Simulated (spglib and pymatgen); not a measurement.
CdCu₂SnTe₄ in I-42m

Space group I-42m (No. 121); a = 6.287 Å, b = 6.287 Å, c = 12.528 Å, α = 90.00°, β = 90.00°, γ = 90.00°

```
atom  site  symmetry       x       y       z
----  ----  --------  ------  ------  ------
Cd      2a      -42m  0.0000  0.0000  0.0000
Cu      4d      -4..  0.0000  0.5000  0.2500
Sn      2b      -42m  0.0000  0.0000  0.5000
Te      8i       ..m  0.2483  0.2483  0.3578
```

In the conventional cell, repeated periodically, the Cd atom at (0.0000, 0.0000, 0.0000) of the first cell is replaced by Sc; no atom relaxes.

**Question.** Which space group has the crystal after this change?

**Answer.** Tetragonal, point group -42m (order 8, from 8), Pearson symbol tP16. Sites in one of the equivalent settings:

Space group P-42m (No. 111); a = 6.287 Å, b = 6.287 Å, c = 12.528 Å, α = 90.00°, β = 90.00°, γ = 90.00°

```csv
atom,site,symmetry,x,y,z
Sc,1a,-42m,0.0000,0.0000,0.0000
Cu,4m,2..,0.0000,0.5000,0.2500
Sn,1d,-42m,0.5000,0.5000,0.0000
Te,4n,..m,0.2517,0.2517,0.8578
Te,4n,..m,0.2483,0.2483,0.3578
Cd,1b,-42m,0.5000,0.5000,0.5000
Sn,1c,-42m,0.0000,0.0000,0.5000
```

Structure: Materials Project mp-1091413, relaxed with DFT. Worked out with spglib and pymatgen to 0.01 Å.
